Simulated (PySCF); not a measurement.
Br₂Ta, neutral, multiplicity 4. Atoms are numbered in the order given.

```xyz
3

Ta     0.0000     0.0000     0.0000
Br     0.0000     0.0000    -2.4668
Br     0.0000     0.0000     2.4668
```
Charge 0, spin multiplicity 4.

Geometry optimised at B3LYP-D3(BJ)/def2-SVP. The spin state was assumed, not searched. The def2 effective core potentials stand for the cores of Ta; spin–orbit coupling is left out.

The numbers are results of PySCF with r2SCAN/def2-TZVPD, not measurements.

Mulliken values depend strongly on the basis, most of all with diffuse functions as here. ESP charges are fitted to the potential on shells at 1.4 to 2.0 van der Waals radii. Atomic charges (e):

| atom | Mulliken | ESP fit | Mulliken spin |
|---|---|---|---|
| Ta1 | 0.61 | ___ | 3.26 |
| Br2 | -0.31 | ___ | -0.13 |
| Br3 | -0.31 | ___ | -0.13 |

Problem. Complete the blanks. (The exact figures need the calculation; the answer reports its results.)

Solution. 
- Ta1, ESP fit: 0.25
- Br2, ESP fit: -0.12
- Br3, ESP fit: -0.12
